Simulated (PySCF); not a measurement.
Gas-phase reaction: 3 Ge(CH3)4 → 3 GeH4 + 4 C3H6 (cyclic)

Computed with PySCF and rigid-rotor harmonic-oscillator thermochemistry at 1 bar. † marks an energy on the PBE0/def2-TZVP geometry and frequencies; other levels use their own. MP2 freezes the core. 6-31G* has spherical d functions here. All species are closed-shell singlets. Ge: all electrons, no relativistic terms. MP2 isn't extrapolated to the basis-set limit; its ΔH°(298 K) is 707.3 kJ in def2-SVP and 857.4 kJ in def2-TZVPP. The harmonic model lacks anharmonicity and excited electronic states, which grow with temperature; levels with a mode under 35 cm⁻¹ are left out. Internal rotation in Ge(CH3)4 is treated as a harmonic vibration of one conformer, which makes the entropy rough.

ΔH° and ΔS° at 298 K: HF/6-31G* 644 kJ, 480 J/K; M06-2X/def2-TZVP† 796 kJ, 466 J/K; MP2/def2-TZVPP† 857 kJ, 466 J/K; r2SCAN/def2-TZVP† 776 kJ, 466 J/K; LDA/def2-TZVP† 771 kJ, 466 J/K.

With the heat capacities included, give log10 K (1 bar) at 500, 600, 1000, 1800, 2000 K from HF/6-31G*, M06-2X/def2-TZVP†, MP2/def2-TZVPP†, r2SCAN/def2-TZVP†, LDA/def2-TZVP†.


```tsv
T (K)	HF/6-31G*	M06-2X/def2-TZVP†	MP2/def2-TZVPP†	r2SCAN/def2-TZVP†	LDA/def2-TZVP†
500	-42.7	-59.4	-65.8	-57.3	-56.8
600	-31.9	-45.9	-51.2	-44.1	-43.7
1000	-10.7	-19.4	-22.6	-18.3	-18.1
1800	2.8	-2.3	-4.1	-1.7	-1.6
2000	4.4	-0.2	-1.8	0.3	0.4
```
